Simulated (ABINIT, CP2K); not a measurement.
An ABINIT input for a self-consistent single point of Li2Cu3Ge (P1, 6 atoms in the cell) (DFT, LDA (PW92), plane waves, PAW (JTH v2.0 LDA PAW)):

```
# Li2Cu3Ge, JTH v2.0 LDA PAW
pp_dirpath "./"
pseudos "Li.LDA_PW-JTH.xml, Cu.LDA_PW-JTH.xml, Ge.LDA_PW-JTH.xml"
acell 3*1.0
rprim
         4.5996973223    2.6556359024    7.3136293859
        -4.5996973223    2.6556359024    7.3136293859
         0.0000000000   -5.3112736945    7.3136293859
natom 6
ntypat 3
znucl 3 29 32
typat 1 1 2 2 2 3
xred
         0.6339560000    0.6205620000    0.6328090000
         0.3759420000    0.3683160000    0.3758770000
         0.9948710000    0.5036920000    0.0075990000
         0.9855380000    0.0170160000    0.4936050000
         0.5219190000    0.9889460000    0.9894960000
         0.9877740000    0.0014670000    0.0006130000
ecut 30
pawecutdg 60
pawxcdev 0
ixc 7
occopt 7
tsmear 0.1 eV
nband 49
kptopt 1
ngkpt 4 4 4
nshiftk 1
shiftk 0 0 0
nstep 100
toldfe 1.0e-09
prtwf 0
prtden 0
enunit 2
```

**Question.** Translate this input to CP2K.

**Answer.** One input that does it (others would too):

```
&GLOBAL
  PROJECT run
  RUN_TYPE ENERGY_FORCE
  PRINT_LEVEL LOW
&END GLOBAL
&FORCE_EVAL
  METHOD Quickstep
  STRESS_TENSOR ANALYTICAL
  &DFT
    BASIS_SET_FILE_NAME BASIS_MOLOPT
    POTENTIAL_FILE_NAME GTH_POTENTIALS
    &QS
      METHOD GPW
      EPS_DEFAULT 1E-10
    &END QS
    &MGRID
      CUTOFF 600
      REL_CUTOFF 40
      NGRIDS 5
    &END MGRID
    &SCF
      SCF_GUESS ATOMIC
      EPS_SCF 1E-6
      MAX_SCF 100
      ADDED_MOS 8
      &DIAGONALIZATION
        ALGORITHM STANDARD
      &END DIAGONALIZATION
      &MIXING
        METHOD BROYDEN_MIXING
        ALPHA 0.2
        NBUFFER 10
        BETA 1.5
      &END MIXING
      &SMEAR ON
        METHOD GAUSSIAN
        SIGMA [eV] 0.1
      &END SMEAR
    &END SCF
    &KPOINTS
      SCHEME MONKHORST-PACK 4 4 4
      GAMMA_CENTERED T
    &END KPOINTS
    &XC
      &XC_FUNCTIONAL PADE
      &END XC_FUNCTIONAL
    &END XC
    &PRINT
      &MO
        EIGENVALUES T
        OCCUPATION_NUMBERS T
        NDIGITS 8
        FILENAME mo
        &EACH
          QS_SCF 0
        &END EACH
        ADD_LAST NUMERIC
      &END MO
      &MULLIKEN OFF
      &END MULLIKEN
    &END PRINT
  &END DFT
  &SUBSYS
    &CELL
      A 4.78309400 0.00000000 0.00000000
      B 2.30577600 4.19063100 0.00000000
      C 2.30577600 1.36307400 3.96275400
      PERIODIC XYZ
    &END CELL
    &COORD
      SCALED
      Li       0.63395600     0.62056200     0.63280900
      Li       0.37594200     0.36831600     0.37587700
      Cu      -0.00512900     0.50369200     0.00759900
      Cu      -0.01446200     0.01701600     0.49360500
      Cu       0.52191900    -0.01105400    -0.01050400
      Ge      -0.01222600     0.00146700     0.00061300
    &END COORD
    &KIND Li
      BASIS_SET DZVP-MOLOPT-SR-GTH-q3
      POTENTIAL GTH-PADE-q3
    &END KIND
    &KIND Cu
      BASIS_SET DZVP-MOLOPT-SR-GTH-q11
      POTENTIAL GTH-PADE-q11
    &END KIND
    &KIND Ge
      BASIS_SET DZVP-MOLOPT-SR-GTH-q4
      POTENTIAL GTH-PADE-q4
    &END KIND
  &END SUBSYS
  &PRINT
    &FORCES ON
    &END FORCES
    &STRESS_TENSOR ON
    &END STRESS_TENSOR
  &END PRINT
&END FORCE_EVAL
```

Basis settings and potentials, where a program has them, do not carry over. This input uses DFT LDA (Pade form), GPW, DZVP-MOLOPT-SR-GTH basis, GTH-PADE potentials (GTH_POTENTIALS). LDA parametrisations can differ slightly between programs.

The starting cell comes from a database of computed structures (which also holds hypothetical and non-ambient phases and stackings), without a prior relaxation at this level. Its atoms were displaced at random from the sites of space group no. 166. For this run, on top of that: lattice scaled by 0.98.
